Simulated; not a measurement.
Output of an unnamed-code run (abridged):

```
WARN dft: RAYON_NUM_THREADS=1 ignored (pool sized by the plan → 1); use --threads N
basis.fft_grid_basis auto: the FFT boxes are laid along the combinations [[1, 0, 1], [0, 1, 1], [0, 0, 1]] of the cell's own vectors, 5.707, 5.707 and 9.960 Å …
Pseudopotentials: kind: paw
Pseudopotential: Cs, paw, valence charge 9
Pseudopotential: Ca, paw, valence charge 10
Pseudopotential: Br, paw, valence charge 7
Crystal: 7 atoms, lattice volume = 296.615 Å³
Basis set: ecut = 420 eV, 5847 PW (Γ), FFT grids on a1+a3, a2+a3, a3
Bands: 35, of which v1, the nominal top of the filled ones, is band 28 counted from 1 (27 counted from 0)
Symmetry: 8 space group operations
Space group: I4mm (ITA 107), of the structure as read, at distance tolerance 6.7e-5 Å
k-points: 6 of 27 (time reversal used)
PAW frozen core: Cs, regenerated for the run's functional, and the local potential with it
PAW frozen core: Ca, regenerated for the run's functional, and the local potential with it
PAW frozen core: Br, regenerated for the run's functional, and the local potential with it
Initial density: superposition of atomic densities (neutral atoms: chi_scale 0, normalization atom), corrected by the library's trained network
Initial wavefunctions: pseudopotential atomic-orbital guess
Eigensolver: davidson
Functional: x = slater, c = lda
SCF iter   1: F=—  HF=-23571.184305 eV  |F-HF|=—  |Δ(HF+E_count)|=         —  Δρ=3.62e-3  dr2=2.82e-2  ethr=1.77e-3  ⟨swp⟩=14.3  Hψ=1402  notcnv=0
all-band conjugate gradients solve this SCF's bands
preconditioner: auto → Resta (q_TF=auto, 2.066 Å⁻¹)
SCF iter   2: F=—  HF=-23571.180640 eV  |F-HF|=—  |Δ(HF+E_count)|=   3.67e-3  Δρ=2.01e-3  dr2=1.09e-2  ethr=5.04e-5  ⟨swp⟩=3.0  Hψ=435  notcnv=0  defer=12
SCF iter   3: F=—  HF=-23571.178673 eV  |F-HF|=—  |Δ(HF+E_count)|=   1.97e-3  Δρ=5.93e-4  dr2=1.30e-3  ethr=1.95e-5  ⟨swp⟩=2.0  Hψ=300  notcnv=0  defer=12
SCF iter   4: F=—  HF=-23571.178473 eV  |F-HF|=—  |Δ(HF+E_count)|=   2.00e-4  Δρ=1.60e-4  dr2=2.00e-4  ethr=2.32e-6  ⟨swp⟩=2.3  Hψ=349  notcnv=0  defer=12
SCF iter   5: F=—  HF=-23571.178437 eV  |F-HF|=—  |Δ(HF+E_count)|=   3.64e-5  Δρ=3.31e-5  dr2=1.08e-5  ethr=3.58e-7  ⟨swp⟩=2.2  Hψ=300  notcnv=0  defer=12
SCF iter   6: F=—  HF=-23571.178409 eV  |F-HF|=—  |Δ(HF+E_count)|=   2.76e-5  Δρ=1.05e-5  dr2=1.00e-6  ethr=1.93e-8  ⟨swp⟩=2.2  Hψ=316  notcnv=0  defer=12
SCF iter   7: F=-23571.178409 eV  HF=-23571.178409 eV  |F-HF|=1.31e-8  |Δ(HF+E_count)|=   1.98e-7  Δρ=3.15e-6  dr2=5.20e-8  ethr=1.79e-10  ⟨swp⟩=10.8  Hψ=1281  notcnv=0
SCF 1 converged in 7 iterations: F = -23571.178409 eV  dr2 = 5.20e-8
SCF converged after 7 iterations
Free energy (F): -23571.178409 eV
Harris-Foulkes:  -23571.178409 eV  (|F-HF|=1.31e-8)
Internal energy: -23571.178409 eV  (E = F + TS)
E sigma→0 (E₀):  -23571.178409 eV
Fermi energy:    3.249410 eV
--- Per-component energies (eV) ---
  E_band       = -403.694772
  E_kinetic    = 1097.660913
  E_local      = -2829.946482  (includes V_loc(G=0)·N_el)
  E_nonlocal   = 418.642142
  E_hartree    = 957.524853
  E_xc         = -1527.185796
  E_vxc        = -844.488594  (∫ρ·V_xc dr)
  E_paw        = -19264.539553  (= ΣΔE_a)
  E_vpaw       = -160.614518  (= ΣTr[D̂ρ^β])
  E_aug_tail   = -0.000008  (compensation charges beyond the density's cutoff)
  E_ewald      = -2424.984801
  E_core_change = 1.650323  (= ΣΔE_core)
  E_smearing   = -0.000000  (= −TS)
  E_closure    = 0.000000  (closes the sum)
  Σ components = -23571.178409   (vs F -23571.178409, Δ=0.00e0)
--- Forces (eV/Å), atoms counted from 1 ---
  atom   1  Cs     0.00000000     0.00000000     0.00277910
  atom   2  Cs    -0.00000000    -0.00000000    -0.03807252
  atom   3  Ca     0.00000000    -0.00000000     0.00982905
  atom   4  Br    -0.00000000     0.00000000    -0.21469388
  atom   5  Br     0.00000000    -0.00000000     0.23409210
  atom   6  Br     0.00000000    -0.00000000     0.00303191
  atom   7  Br     0.00000000     0.00000000     0.00303191
  max |Σ_I F_I| component: 2.33e-6 eV/Å
--- Stress (GPa, compression-positive) ---
       -1.909944       0.000000      -0.000000
        0.000000      -1.909944      -0.000000
       -0.000000      -0.000000      -2.281898
  P = ⅓ Tr σ = -2.0339 GPa (-20.339 kbar)
  The stress holds the Pulay correction. Without it, at fixed plane waves, as pw.x and ABINIT print it: P = -2.0461 GPa
--- Band table (eV; the first three rows and the last of 6) ---
  k-point 0: bands = ["-37.2926", "-18.5973", "-18.5973", "-18.5306", "-18.3980", "-18.3897", "-11.9063", "-11.6695", "-11.0422", "-10.9948", "-5.1956", "-5.1441", "-5.1441", "-5.1420", "-5.1420", "-5.1277", "-0.5407", "-0.5407", "-0.2425", [...]
  k-point 1: bands = ["-37.2925", "-18.6129", "-18.6125", "-18.5296", "-18.3936", "-18.3894", "-11.7348", "-11.6726", "-11.0449", "-10.9981", "-5.2498", "-5.2057", "-5.1590", "-5.1442", "-5.1407", "-5.1266", "-1.2460", "-0.3824", "-0.2778", [...]
  k-point 2: bands = ["-37.2926", "-18.6134", "-18.5971", "-18.5299", "-18.3947", "-18.3902", "-11.8236", "-11.6716", "-11.0422", "-11.0011", "-5.2118", "-5.1636", "-5.1429", "-5.1382", "-5.1252", "-5.1197", "-0.8501", "-0.3835", "-0.2333", [...]
  k-point 5: bands = ["-37.2926", "-18.6134", "-18.5971", "-18.5300", "-18.3935", "-18.3913", "-11.8248", "-11.6715", "-11.0363", "-11.0055", "-5.1937", "-5.1679", "-5.1514", "-5.1460", "-5.1360", "-5.1111", "-0.8280", "-0.3770", "-0.1522", [...]
```

The structure:

```
CELL_PARAMETERS angstrom
     -2.85366     2.85366     9.10605
      2.85366    -2.85366     9.10605
      2.85366     2.85366    -9.10605
ATOMIC_POSITIONS crystal
  Cs 0.36058 0.36058 0.00000
  Cs 0.64216 0.64216 0.00000
  Ca 0.00000 0.00000 0.00000
  Br 0.15968 0.15968 0.00000
  Br 0.84032 0.84032 0.00000
  Br 0.50000 0.00000 0.50000
  Br 0.00000 0.50000 0.50000
```

Problem. Write an input that gives this output.

Solution. Other spellings and defaults could give the same log, and not every line can be read from it. The input that was run (DFT, LDA (PW92), plane waves, default PAW files made with PBE):

Input for the unnamed code:
```yaml
# Cs2CaBr4
crystal:
  lattice:
    - [-2.85365700, 2.85365700, 9.10605400]
    - [2.85365700, -2.85365700, 9.10605400]
    - [2.85365700, 2.85365700, -9.10605400]
  atoms:
    - { symbol: Cs, position_ang: [0.00000000, -0.00000000, 6.56701296] }
    - { symbol: Cs, position_ang: [-0.00000000, 0.00000000, 11.69508727] }
    - { symbol: Ca, position_ang: [0.00000000, 0.00000000, 0.00000000] }
    - { symbol: Br, position_ang: [0.00000000, -0.00000000, 2.90810941] }
    - { symbol: Br, position_ang: [-0.00000000, 0.00000000, 15.30399859] }
    - { symbol: Br, position_ang: [0.00000000, 2.85365700, 0.00000000] }
    - { symbol: Br, position_ang: [2.85365700, 0.00000000, 0.00000000] }
basis:
  ecutwfc: 420.0 eV
kpoints:
  mp_grid: { grid: [3, 3, 3] }
hamiltonian:
  xc: lda
  pseudopotentials: { kind: paw }
scf:
  occupations: { method: fermi_dirac, width: 0.02 eV }
output:
  forces: true
  eigenvalues: true
  stress: true
```

The starting cell comes from a database of computed structures (which also holds hypothetical and non-ambient phases and stackings), without a prior relaxation at this level. Its lattice was rescaled by up to half a per cent. One atom was moved a little off its site on purpose. The unnamed code's pressure includes its estimate of the finite-basis (Pulay) stress. Another mesh or the band path of this cell gives a smaller gap, so this value is not converged in the mesh.

The unnamed code is a program for electronic structure.
